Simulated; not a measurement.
# BaAlPb (built on the sites of a database entry of BaAlGe): phonons and vibrational spectra, part 2 of 3

The cell of BaAlPb (built on the sites of a database entry of BaAlGe) is at rest. What are its phonons? After the zone centre comes a 3×3×2 q mesh on a 12×12×8 k mesh.

DFT LDA, scalar-relativistic, plane waves, PAW.

So far. Step 2 (Modes at Γ): Before it was imposed, the acoustic sum rule was missed by 7.0e-5 eV/Å². Small misses are needed for a sound result but don't prove that mesh and cutoff are converged. The lowest optical mode is imaginary, 60.4i cm⁻¹, so the energy falls along it.

The structure was built from a prototype and need not be the compound's stable phase.

**3. Response at finite wavevector**

Stability and thermal properties need the whole zone. Linear response on a 3×3×2 q mesh gives force constants as far as a supercell of that size would.

File input.yaml:

```yaml
crystal:
  lattice:
    - [4.6766645415, -3.0216e-06, 0.0]
    - [-2.3383296539, 4.0501118087, 0.0]
    - [0.0, 0.0, 4.9719999383]
  atoms:
    - { symbol: Ba, position: [0.0, 0.0, 0.0] }
    - { symbol: Al, position: [0.6666666667, 0.3333333333, 0.5] }
    - { symbol: Pb, position: [0.3333333333, 0.6666666667, 0.5] }
kpoints:
  mp_grid: { grid: [12, 12, 8] }
hamiltonian:
  xc: lda
scf:
  occupations: { method: methfessel_paxton, width: 0.2 }
output:
  eigenvalues: true
phonons:
  method: dfpt
  qmesh: [3, 3, 2]
  temperatures: { t_max: 1000, t_step: 50 }
  qpath:
    path:
      - [[0.0, 0.0, 0.0], [0.5, 0.0, 0.0], [0.33333333, 0.33333333, 0.0], [0.0, 0.0, 0.0], [0.0, 0.0, 0.5], [0.5, 0.0, 0.5], [0.33333333, 0.33333333, 0.5], [0.0, 0.0, 0.5]]
      - [[0.5, 0.0, 0.5], [0.5, 0.0, 0.0]]
      - [[0.33333333, 0.33333333, 0.5], [0.33333333, 0.33333333, 0.0]]
    npoints: 10
```

Launch:

```sh
dft run input.yaml --threads 8 --pin off --max-ram 14336MiB --backend cpu --events-out ev --progress --plain --runs-dir out
```

Numbers of over 12 decimals in the logs are rounded to 6 here.

The log of the run:

```text
[...]
Crystal: 3 atoms, lattice volume = 94.175 Å³
Basis set: ecut = 420 eV, 1883 PW (Γ), exchange–correlation on 64×64×72 points (8 copies of the dense FFT grid, shifted against one another)
Bands: 18, of which v1, the nominal top of the filled ones, is band 14 counted from 1 (13 counted from 0)
Symmetry: 12 space group operations
k-points: 95 of 1152 (time reversal used)
[...]
SCF iter   1: F=—  HF=-17895.949896 eV  |F-HF|=—  |Δ(HF+E_count)|=         —  Δρ=3.74e-3  dr2=1.42e-2  ethr=1.77e-3  ⟨swp⟩=7.5  Hψ=10418  notcnv=0
[...]
SCF iter  10: F=-17895.944427 eV  HF=-17895.944427 eV  |F-HF|=3.64e-12  |Δ(HF+E_count)|=  1.46e-11  S|Δr|=    0.00e0  Δρ=6.12e-8  dr2=2.54e-12  ethr=1.00e-12  ⟨swp⟩=6.6  Hψ=9463  notcnv=0
SCF 1 converged in 10 iterations: F = -17895.944427 eV  dr2 = 2.54e-12
[...]
phonons: the bands overlap, so this run is a metal and interpolates without the dipole-dipole term. If the crystal is really an insulator or semiconductor, its LO-TO splitting is missing
NSCF: frozen V_eff on 95 k-points
[...]
DFPT response loops at q = (0, 0, 0) (fractional): preconditioner auto → Kerker (q_TF=auto, 2.215 Å⁻¹) (partly filled bands, converged f_vac=0.000); β = 1.00, the filter's whole step (`scf.mixing.beta` (0.50) is not read by the response loops under this deck's `scf.mixing.preconditioner`; to damp them name `kerker` or `kerker_dos`, under which they read `scf.mixing.beta`, and type it under 1.00, their step now; both keys bind the ground state too); Broyden in place of MSR1
[...]
SCF converged after 10 iterations
[...]
Free energy (F): -17895.944427 eV
[...]
Internal energy: -17895.945139 eV  (E = F + TS)
E sigma→0 (E₀):  -17895.944605 eV
Entropy (-TS):   0.000713 eV (0.238 meV/atom)
Fermi energy:    8.514847 eV
[...]
--- Band table (eV; the first three rows and the last of 95) ---
  k-point 0: bands = [... 10 lower, 7.3563, 7.3563, 7.3684, 7.5966, 8.7022, 11.1606, 11.1606, 11.8845]
  k-point 1: bands = [... 10 lower, 6.8308, 7.4100, 7.4100, 7.6317, 9.1982, 10.6297, 10.6297, 12.0576]
  k-point 2: bands = [... 10 lower, 6.0021, 7.5519, 7.5519, 7.7600, 10.0112, 10.0581, 10.0581, 11.4083]
  k-point 94: bands = [... 10 lower, 2.8871, 5.8497, 7.4491, 8.0619, 11.1080, 11.4822, 12.1605, 12.7866]
--- Phonons (Γ-DFPT): 6 representative perturbations + reference (Σ response iterations 18) ---
  ASR residual: 6.939e-5 → 0.000e0 eV/Å²; symmetrization residual: 4.254e-6 eV/Å²
  ASR residual per site (eV/Å²): 1.86e-5 2.88e-6 6.94e-5
  Γ frequencies (cm⁻¹): -60.35 0.00 0.00 0.00 88.17 88.17 102.54 282.27 282.27
--- Phonons (arbitrary-q DFPT): 6 irreducible q on the 3×3×2 mesh ---
  q = [0.0000, 0.0000, 0.0000] (star 1, of the zone-centre solve; hermiticity 5.53e-7, symmetrization 2.75e-7): -60.35 -0.00 -0.00 0.00 88.17 88.17 102.54 282.27 282.27
  q = [0.0000, 0.0000, -0.5000] (star 1, 6 solved perturbations in 1395 linear systems a pass and spin channel, the states on 370 of 1152 k-point pairs; hermiticity 5.29e-7, symmetrization 2.00e-7): -83.50 53.08 53.08 66.18 76.34 76.34 92.36 282.32 282.32
[...]
sum rule: each row above includes the acoustic sum rule's correction from the zone centre's row sums; it moved no ω² by more than (0.30 cm⁻¹)²
  mesh force constants: q→R imaginary residual 0.00e0; ASR residual 6.939e-5 → 0.000e0 eV/Å²; symmetrization residual 2.665e-15 eV/Å²
  interpolated dispersion: 93 rows × 9 modes
  density of states and harmonic sums: on the 15×15×14 q-mesh, interpolated from the force constants of a 3×3×2 supercell (no non-analytic term)
  largest difference from the sums on the solved wave vectors: F 4.87e-2 eV, S 6.30e-5 and C_V 1.43e-5 eV/K
  zero-point energy: 0.060225 eV/cell   skipped modes (ω ≤ 0): 219, of them read as no rigid motion or as one in doubt: 216 (1.000e0 modes/cell left out, lowest -95.07 cm⁻¹)   left out of the sums: 1.11e-1 of the cell's modes: C_V's classical limit lies that fraction below 3 k_B per atom; for a crystal, a wire or a layer, F and S can be off by more, and a phonons.interpolated_qmesh denser along its periods is the remedy for the sampling
```

Elapsed: 5.9 min, on 8 threads of Arm Neoverse V2, shared host; peak memory 3.2 GiB.

Numbers from this step:

- sum-rule residual before enforcement: 6.94e-5 eV/Å²
- lowest frequency on the path: -95.07 cm⁻¹
- highest frequency on the path or at a solved wavevector: 282.3 cm⁻¹
- lowest mode on the q mesh (acoustic modes at Γ apart): -95.07 cm⁻¹

Frequencies (cm⁻¹) solved at each irreducible wavevector; negative means imaginary. Frequencies by wavevector, by row:

```
q in reciprocal lattice units  star  mode 1  mode 2  mode 3  mode 4  mode 5  mode 6  mode 7  mode 8  mode 9
                        0 0 0     1   -60.4       0       0       0    88.2    88.2   102.5   282.3   282.3
                     0 0 -0.5     1   -83.5    53.1    53.1    66.2    76.3    76.3    92.4   282.3   282.3
                   0 0.3333 0     6   -62.5    44.9    45.6    73.1    80.3      89    93.5   276.8   276.9
                0 0.3333 -0.5     6   -93.2    39.6    56.5    73.4    73.6    78.7   101.6   274.5   275.5
              0.3333 0.3333 0     2   -44.9    36.6    61.7      63    70.7    86.7   102.9   264.3   273.3
           0.3333 0.3333 -0.5     2   -95.1    27.4    60.3      78    84.5    89.2    98.8   270.1   275.5
```

Interpolated from a 3×3×2 q mesh. The phonon branches at the labelled points (cm⁻¹):

```
    point  branch 1  branch 2  branch 3  branch 4  branch 5  branch 6  branch 7  branch 8  branch 9
        Γ       -60         0         0         0        88        88       102       282       282
  halfway       -64        38        39        65        84        85        98       279       280
        M       -57        48        51        71        76        88       100       273       274
  halfway       -53        44        54        69        73        88       101       268       274
        K       -45        37        62        63        71        87       103       264       273
  halfway       -63        41        43        72        81        86        96       277       279
        Γ       -60         0         0         0        88        88       102       282       282
  halfway       -72        34        34        44        84        84        99       282       282
        A       -84        53        53        66        76        76        92       282       282
  halfway       -91        48        56        67        73        78        99       277       278
        L       -94        28        56        75        79        80       104       273       274
  halfway       -95        28        58        76        82        83       102       271       275
        H       -95        27        60        78        84        89        99       270       276
  halfway       -92        44        58        70        74        79       100       275       277
        A       -84        53        53        66        76        76        92       282       282
jump to L       -94        28        56        75        79        80       104       273       274
  halfway       -77        36        53        75        75        84       103       273       273
        M       -57        48        51        71        76        88       100       273       274
jump to H       -95        27        60        78        84        89        99       270       276
  halfway       -75        32        62        70        78        88       101       267       274
        K       -45        37        62        63        71        87       103       264       273
```

The phonon branches as a text plot (rows in cm⁻¹):

```
    274 |********************************************************
    259 |          **                                         ***
    243 |
    227 |
    212 |
    196 |
    180 |
    164 |
    149 |
    133 |
    117 |
    101 |************** *********   ****************  ***********
     86 |****************************************** *************
     70 |   *************        ************ *******************
     54 |  *  ********** *      ******************************* *
     39 |  ***    ******* *   ***     **       ***     ***    ***
     23 | *              *** **         *******       *     **
      7 |*                 ***
     -9 |
    -24 |
    -40 |          **                                           *
    -56 |*** ******  *********                            **   *
    -72 |   *                 ***                       **    *
    -87 |                        ***********************    **
         Γ      M   K       Γ     A      L   H      A|L   M|H   K
```

Tetrahedra on a 15×15×14 mesh, mean over bins of 5 cm-1. Interpolated from a 3×3×2 q mesh. Table of phonon density of states by wavenumber; read off at these points:

```
wavenumber (cm⁻¹)  phonon density of states (1/cm⁻¹/cell)
              -98                                  2.8e-4
              -88                                  0.0289
              -78                                  0.0203
              -68                                  0.0249
              -58                                  0.0122
              -48                                 0.00111
              -38                                       0
              -28                                       0
              -18                                       0
               -8                                       0
                8                                  2.5e-4
               18                                 0.00237
               28                                  0.0172
               38                                  0.0599
               42                                  0.0858
               48                                  0.0487
               58                                  0.0788
               68                                  0.0286
               78                                   0.195
               88                                  0.0883
               98                                  0.0983
              108                                       0
              118                                       0
              128                                       0
              138                                       0
              148                                       0
              158                                       0
              168                                       0
              178                                       0
              192                                       0
              202                                       0
              212                                       0
              222                                       0
              232                                       0
              242                                       0
              252                                       0
              262                                  5.1e-4
              272                                   0.151
              278                                   0.170
              282                                  0.0506
```

The partial phonon density of states has structure finer than the step of the table below, so its rows give means over 10 cm⁻¹, whole bins alone (the curve runs from -104 to 301 cm⁻¹). Peaks (cm⁻¹: height): Al -89.0: 0.0283, 275.3: 0.163; Ba 76.6: 0.154, 99.5: 0.0461; Pb 40.9: 0.0534, 56.2: 0.0604, 79.1: 0.0304, 99.5: 0.0544, 275.3: 0.0111.

Phonopy on the run's constants, 15x15x11 mesh, Gaussian sigma 2.9 cm-1. Interpolated from a 3×3×2 q mesh. The partial phonon density of states by wavenumber; means over each step; values in 1/cm⁻¹/cell:

```
wavenumber (cm⁻¹)       Al       Ba       Pb
              -90   0.0239   1.7e-4  0.00243
              -80   0.0193   2.3e-4  0.00321
              -70   0.0184   4.4e-4  0.00432
              -60   0.0148   4.2e-4  0.00368
              -50  0.00333   4.3e-5   4.3e-4
              -40   1.7e-4        0   6.7e-6
              -30        0        0        0
              -20        0        0        0
              -10        0   1.3e-6   2.5e-6
                0   8.7e-6   4.0e-5   6.4e-5
               10   6.5e-5   3.2e-4   4.9e-4
               20   3.1e-4  0.00140  0.00292
               30  0.00152  0.00517   0.0243
               40  0.00602   0.0120   0.0481
               50  0.00605  0.00973   0.0490
               60  0.00419  0.00677   0.0391
               70  0.00192   0.0652   0.0193
               80  0.00286    0.117   0.0285
               90  0.00213   0.0428   0.0161
              100  0.00329   0.0346   0.0407
              110   2.0e-4  0.00262  0.00501
              120        0        0        0
              130        0        0        0
              140        0        0        0
              150        0        0        0
              160        0        0        0
              170        0        0        0
              180        0        0        0
              190        0        0        0
              200        0        0        0
              210        0        0        0
              220        0        0        0
              230        0        0        0
              240        0        0        0
              250   4.5e-7        0        0
              260  0.00315   2.7e-5   4.1e-5
              270   0.0833   3.9e-4  0.00434
              280   0.0968   3.3e-4  0.00742
              290  0.00404   7.2e-6   3.7e-4
```

Symmetry leaves 6 wavevectors to solve. The lowest mode among them, the acoustic zeros apart, lies at q = (0.333, 0.333, -0.5) and is imaginary, 95.1i cm⁻¹, so the energy falls along it.

(Continued in part 3 of 3.)

[Logs are printed without paths, hosts, clocks, repeated set-up lines and the standing remarks that a program may print on its own settings, such as how far it seeks lower states.]

[Hosts, paths, dates, database ids (printed as entryN), source tags and the programs' standing remarks are cut or masked in the printed files.]
